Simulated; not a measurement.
Species: CH₇B₂N, SMILES `BB(C)N` (H–B–B–N torsion 93°, C–B–N–H torsion 180°) (charge 0, multiplicity 1).

Give a relaxed geometry from B3LYP-D3(BJ)/def2-TZVP run with an electronic-structure code.

Several could match; the one computed here: the end point of this relaxation, one of several conformers (outside a Z-matrix the atoms follow the SMILES, hydrogens last).
Z-matrix (Å, degrees):
```
B
N 1 1.4004
H 2 1.0059 1 124.54
H 2 1.0085 3 113.00 1 179.96
C 1 1.5892 2 118.55 3 179.88
H 5 1.0942 1 111.39 2 122.30
H 5 1.0944 6 105.95 1 -120.94
H 5 1.0947 6 107.66 7 -114.94
B 1 1.6751 2 123.77 3 -0.06
H 9 1.1974 1 122.37 2 92.51
H 9 1.1974 10 115.15 1 -175.77
```
